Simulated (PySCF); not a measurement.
Gas-phase reaction: 2 GaH + 3 SF2 ⇌ 2 GaF3 + 3 S + H2

Energies from PySCF, thermal terms from the rigid-rotor harmonic-oscillator model, ideal gas at 1 bar. † marks an energy on the PBE0/def2-TZVP geometry and frequencies. MP2 and CCSD(T) freeze the core. Open shells (unrestricted): S (multiplicity 3); the rest are closed-shell singlets. Spin-orbit splitting is ignored; it lowers the true energy and changes the entropy of S. Ga: all electrons, no relativistic terms. GaH: computed as isolated molecules; such fragments, hydroxides, amides, oligomers or adducts are transient or little studied in the gas. MP2 isn't extrapolated to the basis-set limit. CCSD(T) isn't extrapolated to the basis-set limit.

M06-2X/def2-TZVP† gives ΔH°(298 K) = -519 kJ.

Q: What do CCSD(T)/def2-SVP†, BLYP/def2-TZVP†, MP2/def2-TZVPP† give?

A: CCSD(T)/def2-SVP†: -793 kJ; BLYP/def2-TZVP†: -366 kJ; MP2/def2-TZVPP†: -649 kJ. For scale, ΔH°(298 K) is -519 kJ at this level, -399 kJ at ωB97M-V/def2-TZVP†, and runs from -1000 to -186 kJ over the 20 levels computed.
